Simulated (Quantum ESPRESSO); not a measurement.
Output of a Quantum ESPRESSO run (abridged):

```
     Message from routine setup:
     using ibrav=0 with symmetry is DISCOURAGED, use correct ibrav instead
     G-vector sticks info
     --------------------
     sticks:   dense  smooth     PW     G-vecs:    dense   smooth      PW
     Sum        2083    1663    475                62871    45143    6855

     bravais-lattice index     =            0
     lattice parameter (alat)  =      12.3167  a.u.
     unit-cell volume          =    1321.1918 (a.u.)^3
     number of atoms/cell      =           14
     number of atomic types    =            3
     number of electrons       =       124.00
     number of Kohn-Sham states=           74
     kinetic-energy cutoff     =      40.0000  Ry
     charge density cutoff     =     200.0000  Ry
     scf convergence threshold =      1.0E-11
     mixing beta               =       0.3000
     number of iterations used =            8  plain     mixing
     Exchange-correlation= SLA  PZ   NOGX NOGC
                           (   1   1   0   0   0   0   0)

     crystal axes: (cart. coord. in units of alat)
               a(1) = (   0.000000   0.707107   0.707107 )
               a(2) = (   0.707107   0.000000   0.707107 )
               a(3) = (   0.707107   0.707107   0.000000 )

     reciprocal axes: (cart. coord. in units 2 pi/alat)
               b(1) = ( -0.707107  0.707107  0.707107 )
               b(2) = (  0.707107 -0.707107  0.707107 )
               b(3) = (  0.707107  0.707107 -0.707107 )

     ./cd_lda_v1.uspp.F.UPF
     Pseudo is Ultrasoft + core correction, Zval = 12.0
     Using radial grid of  889 points,  6 beta functions with:
     Q(r) pseudized with  6 coefficients,  rinner =    1.000   1.000   1.000
                                                       1.000   1.000

     ./in_lda_v1.4.uspp.F.UPF
     Pseudo is Ultrasoft + core correction, Zval = 13.0
     Using radial grid of  889 points,  6 beta functions with:
   [... lines left out ...]
        12        O      tau(  12) = (   0.5490684   0.5490684   0.5490684  )
        13        O      tau(  13) = (   0.9026218   1.2186985   0.9026218  )
        14        O      tau(  14) = (   0.8651451   0.8651451   0.5490684  )

     number of k points=     8  Gaussian smearing, width (Ry)=  0.0015
                       cart. coord. in units 2pi/alat
        k(    1) = (   0.0000000   0.0000000   0.0000000), wk =   0.0312500
        k(    2) = (   0.1767767   0.1767767  -0.1767767), wk =   0.2500000
        k(    3) = (  -0.3535534  -0.3535534   0.3535534), wk =   0.1250000
        k(    4) = (   0.3535534   0.0000000   0.0000000), wk =   0.1875000
        k(    5) = (  -0.1767767  -0.5303301   0.5303301), wk =   0.7500000
        k(    6) = (   0.0000000  -0.3535534   0.3535534), wk =   0.3750000
        k(    7) = (  -0.7071068   0.0000000   0.0000000), wk =   0.0937500
        k(    8) = (  -0.7071068   0.3535534   0.0000000), wk =   0.1875000

     Dense  grid:    62871 G-vectors     FFT dimensions: (  60,  60,  60)

     Smooth grid:    45143 G-vectors     FFT dimensions: (  60,  60,  60)

     Initial potential from superposition of free atoms

     starting charge     116.9999, renormalised to     124.0000

     negative rho (up, down):  4.622E-02 0.000E+00
     Self-consistent Calculation

     iteration #  1     ecut=    40.00 Ry     beta= 0.30
     Davidson diagonalization with overlap
     ethr =  1.00E-02,  avg # of iterations =  2.4

     negative rho (up, down):  4.403E-02 0.000E+00

     total energy              =   -1019.78975456 Ry
     estimated scf accuracy    <       4.56341494 Ry

     iteration #  2     ecut=    40.00 Ry     beta= 0.30
     Davidson diagonalization with overlap
     ethr =  3.68E-03,  avg # of iterations =  2.0

     negative rho (up, down):  4.378E-02 0.000E+00

     total energy              =   -1020.11826183 Ry
     estimated scf accuracy    <       0.54835831 Ry

     iteration #  3     ecut=    40.00 Ry     beta= 0.30
     Davidson diagonalization with overlap
     ethr =  4.42E-04,  avg # of iterations =  3.2

     negative rho (up, down):  4.411E-02 0.000E+00

     total energy              =   -1020.14588367 Ry
     estimated scf accuracy    <       0.08359446 Ry

   [... 9 blocks of this kind left out ...]

     iteration # 13     ecut=    40.00 Ry     beta= 0.30
     Davidson diagonalization with overlap
     ethr =  1.32E-12,  avg # of iterations =  1.9

     negative rho (up, down):  4.470E-02 0.000E+00

     total energy              =   -1020.14934221 Ry
     estimated scf accuracy    <          3.6E-10 Ry

     iteration # 14     ecut=    40.00 Ry     beta= 0.30
     Davidson diagonalization with overlap
     ethr =  2.87E-13,  avg # of iterations =  3.0

     negative rho (up, down):  4.470E-02 0.000E+00
     End of self-consistent calculation

          k = 0.0000 0.0000 0.0000 (  5673 PWs)   bands (ev):

    -9.7235  -9.0818  -9.0818  -9.0818  -8.7779  -8.5204  -8.5204  -8.5204
    -4.8184  -4.7986  -4.7986  -4.5518  -4.5518  -4.5518  -4.5380  -4.5380
    -4.5380  -4.3964  -4.3964  -4.2782  -4.2782  -4.2782  -4.1420  -4.1420
    -4.1420  -3.4282  -3.4282  -3.4282   1.4061   1.4061   1.5557   1.5557
     1.5557   1.5969   1.5969   1.5969   1.7353   1.7353   2.5789   2.5789
     2.5789   2.5882   2.7470   4.0446   4.0446   5.3496   5.3496   5.3496
     5.6793   5.6793   5.6793   6.9533   6.9533   6.9533   7.2026   7.2026
     7.2026   7.3063   7.3063   7.3063   7.3541   7.3541   8.3001  12.2199
    12.8918  12.8918  12.8918  13.3999  13.3999  13.3999  14.2026  15.7569
    15.7569  15.7569

          k = 0.1768 0.1768-0.1768 (  5654 PWs)   bands (ev):

    -9.6218  -9.0840  -9.0241  -9.0241  -8.8643  -8.6005  -8.6005  -8.5665
    -4.7611  -4.7414  -4.7414  -4.5392  -4.5381  -4.5197  -4.5197  -4.4677
    -4.4677  -4.3643  -4.3643  -4.3379  -4.2824  -4.2824  -4.1875  -4.1875
    -4.1423  -3.5856  -3.5856  -3.4238   1.2992   1.4145   1.4145   1.4377
     1.4980   1.4980   1.6291   1.6291   1.7115   1.7115   2.6756   2.8064
     2.8064   3.1037   3.3075   4.1575   4.1575   5.0500   5.3083   5.3083
     5.6668   5.6668   5.7656   5.8725   6.7030   6.8038   6.8038   6.9444
     6.9444   7.1608   7.1608   7.1951   7.3709   7.3709   9.4692  12.2502
    13.0300  13.2736  13.2736  13.3477  13.9514  13.9514  14.6983  15.7190
    15.7190  16.1608

   [... 6 blocks of this kind left out ...]

     the Fermi energy is     7.8146 ev

!    total energy              =   -1020.14934222 Ry
     estimated scf accuracy    <          5.6E-12 Ry
     smearing contrib. (-TS)   =      -0.00000000 Ry
     internal energy E=F+TS    =   -1020.14934222 Ry

     The total energy is F=E-TS. E is the sum of the following terms:
     one-electron contribution =    -287.16914769 Ry
     hartree contribution      =     248.28341371 Ry
     xc contribution           =    -284.79436425 Ry
     ewald contribution        =    -696.46924398 Ry

   [... lines left out ...]
     atom    3 type  2   force =    -0.00000000    0.00000000    0.00000000
     atom    4 type  2   force =     0.00000000   -0.00000000    0.00000000
     atom    5 type  2   force =     0.00000000   -0.00000000    0.00000000
     atom    6 type  2   force =    -0.00000000    0.00000000   -0.00000000
     atom    7 type  3   force =    -0.00152557   -0.00152557   -0.00152557
     atom    8 type  3   force =     0.00152557   -0.00152557   -0.00152557
     atom    9 type  3   force =     0.00152557    0.00152557   -0.00152557
     atom   10 type  3   force =    -0.00152557    0.00152557   -0.00152557
     atom   11 type  3   force =    -0.00152557    0.00152557    0.00152557
     atom   12 type  3   force =     0.00152557    0.00152557    0.00152557
     atom   13 type  3   force =     0.00152557   -0.00152557    0.00152557
     atom   14 type  3   force =    -0.00152557   -0.00152557    0.00152557

     Total force =     0.007474     Total SCF correction =     0.000001

     negative rho (up, down):  4.470E-02 0.000E+00
          total   stress  (Ry/bohr**3)                   (kbar)     P=      -65.89
  -0.00044792   0.00000000   0.00000000          -65.89        0.00        0.00
   0.00000000  -0.00044792   0.00000000            0.00      -65.89        0.00
   0.00000000   0.00000000  -0.00044792            0.00        0.00      -65.89

   JOB DONE.
```

Task: Reconstruct the input of this run.

Result: Other spellings and defaults could give the same log, and not every line can be read from it. The input that was run (DFT, LDA (PZ), plane waves, GBRV 1.5 ultrasoft (LDA) pseudopotentials):

```fortran
&CONTROL
  calculation = 'scf'
  prefix = 'CdIn2O4'
  outdir = './tmp'
  pseudo_dir = './'
  tprnfor = .true.
  tstress = .true.
/
&SYSTEM
  ibrav = 0
  nat = 14
  ntyp = 3
  ecutwfc = 40
  ecutrho = 200
  occupations = 'smearing'
  smearing = 'gauss'
  degauss = 0.00147
/
&ELECTRONS
  conv_thr = 1.0e-11
  mixing_beta = 0.3
/
ATOMIC_SPECIES
Cd   112.4140  cd_lda_v1.uspp.F.UPF
In   114.8180  in_lda_v1.4.uspp.F.UPF
O     15.9990  o_lda_v1.2.uspp.F.UPF
CELL_PARAMETERS {angstrom}
   0.0000000000     4.6087140000     4.6087140000
   4.6087140000     0.0000000000     4.6087140000
   4.6087140000     4.6087140000     0.0000000000
ATOMIC_POSITIONS {crystal}
Cd    0.2500000000    0.2500000000    0.2500000000
Cd    0.0000000000    0.0000000000    0.0000000000
In    0.1250000000    0.6250000000    0.6250000000
In    0.6250000000    0.6250000000    0.1250000000
In    0.6250000000    0.1250000000    0.6250000000
In    0.6250000000    0.6250000000    0.6250000000
O     0.8617500000    0.8617500000    0.8617500000
O     0.8352500000    0.3882500000    0.3882500000
O     0.8617500000    0.8617500000    0.4147500000
O     0.3882500000    0.8352500000    0.3882500000
O     0.4147500000    0.8617500000    0.8617500000
O     0.3882500000    0.3882500000    0.3882500000
O     0.8617500000    0.4147500000    0.8617500000
O     0.3882500000    0.3882500000    0.8352500000
K_POINTS {automatic}
4 4 4  0 0 0
```

The starting cell comes from a database of computed structures (which also holds hypothetical and non-ambient phases and stackings), without a prior relaxation at this level. Its lattice was rescaled by a random factor within 2.5 % of one. With a pressure of about -7 GPa the cell is away from its equilibrium volume at this level.
